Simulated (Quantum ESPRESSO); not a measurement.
## K2RbScF6: field gradients at the nuclei

```
CELL_PARAMETERS angstrom
      0.00000     4.66902     4.66902
      4.66902     0.00000     4.66902
      4.66902     4.66902     0.00000
ATOMIC_POSITIONS crystal
  K  0.75000 0.75000 0.75000
  K  0.25000 0.25000 0.25000
  Rb 0.50000 0.50000 0.50000
  Sc 0.00000 0.00000 0.00000
  F  0.78250 0.21750 0.21750
  F  0.21750 0.78250 0.78250
  F  0.21750 0.78250 0.21750
  F  0.78250 0.21750 0.78250
  F  0.21750 0.21750 0.78250
  F  0.78250 0.78250 0.21750
```
Geometry: a computed entry of the Materials Project; it was not checked against measured cells. It is K2RbScF6 in Fm-3m; whether this form has been observed was not checked. Stability against distortions was not tested. The run has no spin polarisation.

Convention: |Vzz| is the largest principal value, η_Q = (Vxx − Vyy)/Vzz, |C_Q| = |eQVzz/h|. Cores are frozen. Against all-electron runs on small test molecules, this scheme's |Vzz| missed by −6 to +4 % (−29 % in KF) on F.

Quadrupole moments taken as inputs (sizes, barn, from the tables of PySCF and pymatgen): ³⁹K 0.0585, ⁸⁵Rb 0.276, ⁴⁵Sc 0.22.

### Question
What do the calculations give at each independent site (field gradients by PBE PAW (JTH datasets; density from pw.x of a modified build of Quantum ESPRESSO, gradients reconstructed from it by a script), 22.5 Ha, k-mesh 4×4×4 through Γ)?

### Answer
```json
[
 {"site": "K (atoms 1, 2)", "site symmetry": "-43m", "Vzz (10²¹ V/m²)": "0", "η_Q": "–", "∣C_Q∣ (MHz)": "0 (³⁹K)"},
 {"site": "Rb (atom 3)", "site symmetry": "m-3m", "Vzz (10²¹ V/m²)": "0", "η_Q": "–", "∣C_Q∣ (MHz)": "0 (⁸⁵Rb)"},
 {"site": "Sc (atom 4)", "site symmetry": "m-3m", "Vzz (10²¹ V/m²)": "0", "η_Q": "–", "∣C_Q∣ (MHz)": "0 (⁴⁵Sc)"},
 {"site": "F (atoms 5, 6, 7, 8, 9, 10)", "site symmetry": "4mm", "Vzz (10²¹ V/m²)": "1.11", "η_Q": "0.00", "∣C_Q∣ (MHz)": "–"}
]
```
